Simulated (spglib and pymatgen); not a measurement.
Space group P-1 (No. 2); a = 7.1856 Å, b = 7.4188 Å, c = 7.4785 Å, α = 113.82°, β = 115.55°, γ = 91.66°

```
atom  site  symmetry       x       y       z
----  ----  --------  ------  ------  ------
Li      2i         1  0.2526  0.6757  0.0099
Sm      2i         1  0.1842  0.2880  0.4620
W       2i         1  0.2615  0.2932  0.0308
W       2i         1  0.6485  0.1058  0.2887
O       2i         1  0.1841  0.3639  0.8046
O       2i         1  0.4492  0.5404  0.2526
O       2i         1  0.8660  0.0123  0.2019
O       2i         1  0.7089  0.0071  0.4856
O       2i         1  0.1771  0.6352  0.5579
O       2i         1  0.4810  0.8276  0.0081
O       2i         1  0.0422  0.3059  0.0958
O       2i         1  0.3847  0.1727  0.2633
```

Q: Expand the sites to the full conventional cell.

A: 24 atoms, in fractional coordinates:

```json
[
 {"atom": "Li", "x": "0.2526", "y": "0.6757", "z": "0.0099"},
 {"atom": "Li", "x": "0.7474", "y": "0.3243", "z": "0.9901"},
 {"atom": "Sm", "x": "0.1842", "y": "0.2880", "z": "0.4620"},
 {"atom": "Sm", "x": "0.8158", "y": "0.7120", "z": "0.5380"},
 {"atom": "W", "x": "0.2615", "y": "0.2932", "z": "0.0308"},
 {"atom": "W", "x": "0.7385", "y": "0.7068", "z": "0.9692"},
 {"atom": "W", "x": "0.3515", "y": "0.8942", "z": "0.7113"},
 {"atom": "W", "x": "0.6485", "y": "0.1058", "z": "0.2887"},
 {"atom": "O", "x": "0.1841", "y": "0.3639", "z": "0.8046"},
 {"atom": "O", "x": "0.8159", "y": "0.6361", "z": "0.1954"},
 {"atom": "O", "x": "0.4492", "y": "0.5404", "z": "0.2526"},
 {"atom": "O", "x": "0.5508", "y": "0.4596", "z": "0.7474"},
 {"atom": "O", "x": "0.1340", "y": "0.9877", "z": "0.7981"},
 {"atom": "O", "x": "0.8660", "y": "0.0123", "z": "0.2019"},
 {"atom": "O", "x": "0.2911", "y": "0.9929", "z": "0.5144"},
 {"atom": "O", "x": "0.7089", "y": "0.0071", "z": "0.4856"},
 {"atom": "O", "x": "0.1771", "y": "0.6352", "z": "0.5579"},
 {"atom": "O", "x": "0.8229", "y": "0.3648", "z": "0.4421"},
 {"atom": "O", "x": "0.4810", "y": "0.8276", "z": "0.0081"},
 {"atom": "O", "x": "0.5190", "y": "0.1724", "z": "0.9919"},
 {"atom": "O", "x": "0.0422", "y": "0.3059", "z": "0.0958"},
 {"atom": "O", "x": "0.9578", "y": "0.6941", "z": "0.9042"},
 {"atom": "O", "x": "0.3847", "y": "0.1727", "z": "0.2633"},
 {"atom": "O", "x": "0.6153", "y": "0.8273", "z": "0.7367"}
]
```

Coordinates from mp-1211004 of the Materials Project (computed, not measured). Analysis: spglib and pymatgen, 0.01 Å.
